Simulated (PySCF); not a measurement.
Gas-phase reaction: 3 GeH2F2 + H2 ⇌ Ge3H8 + 3 F2

Energies from PySCF, thermal terms from the rigid-rotor harmonic-oscillator model, ideal gas at 1 bar. † marks an energy on the PBE0/def2-TZVP geometry and frequencies. MP2 freezes the core. All species are closed-shell singlets. Ge: all electrons, no relativistic terms. GeH2F2: computed as isolated molecules; such fragments, hydroxides, amides, oligomers or adducts are transient or little studied in the gas. MP2 isn't extrapolated to the basis-set limit.

ωB97X-V/def2-TZVP† gives ΔH°(298 K) = 1885 kJ.

Q: What do MP2/def2-TZVPP†, MP2/def2-SVP†, M06-2X/def2-TZVP† give?

A: MP2/def2-TZVPP†: 1992 kJ; MP2/def2-SVP†: 1949 kJ; M06-2X/def2-TZVP†: 2038 kJ. For scale, ΔH°(298 K) is 1885 kJ at this level, 1885 kJ at ωB97M-V/def2-TZVP†, and runs from 1733 to 2087 kJ over the 18 levels computed.
